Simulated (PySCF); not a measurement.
Gas-phase reaction: CH2FCF3 + C2F6 = 2 C2HF5

Method: PySCF energies (xtb for GFN2) plus ideal-gas RRHO corrections (1 bar). † marks an energy on the PBE0/def2-TZVP geometry and frequencies; other levels use their own. MP2 freezes the core. All species are closed-shell singlets. B3LYP is the form with VWN-RPA correlation. MP2 isn't extrapolated to the basis-set limit.

B3LYP/def2-TZVP† gives ΔH°(298 K) = 22 kJ.

Question: What do MP2/def2-SVP†, GFN2-xTB, HF/def2-TZVP† give?

Answer: MP2/def2-SVP†: 33 kJ; GFN2-xTB: 19 kJ; HF/def2-TZVP†: 25 kJ. For scale, ΔH°(298 K) is 22 kJ at this level, 27 kJ at ωB97M-V/def2-TZVP†, and runs from 19 to 33 kJ over the 19 levels computed.
